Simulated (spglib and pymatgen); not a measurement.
Film: Li2CuSn2, I4₁/amd, origin choice 1 (No. 141), a = b = 4.4065 Å, c = 19.3406 Å, α = β = γ = 90.00°.

Substrate: Ge, Fd-3m, origin choice 1 (No. 227), a = b = c = 5.6749 Å, α = β = γ = 90.00°; face (001).

Task: How well do low-index faces of Li2CuSn2 match Ge (001)? Give a small common cell within about 3 % in length and 1 % in angle.

Result: One answer among several that fit: lattice matching after Zur and McGill, cells up to 250 Å², about 3 % in length and 1 % in angle, strain as put on the film; geometry alone, chemistry at the interface ignored.

| film face | film meshes | substrate meshes | area (Å²) | side 1 (Å) | side 2 (Å) | angle (°) | strain 1 (%) | strain 2 (%) |
|---|---|---|---|---|---|---|---|---|
| (001) | 4 | 5 | 80.5 | 8.97 | 8.97 | 90.0 | +1.8 | +1.8 |
| (100) | none | – | – | – | – | – | – | – |
| (110) | 4 | 15 | 241.5 | 12.69 | 20.06 | 71.6 | +1.8 | -1.3 |
| (101) | none | – | – | – | – | – | – | – |

Ge: Structure: Materials Project mp-32, relaxed with DFT.

The structure is the DFT-relaxed one (GGA, GGA+U or r2SCAN) of Materials Project entry mp-1078460. Analysis: spglib and pymatgen, 0.01 Å.
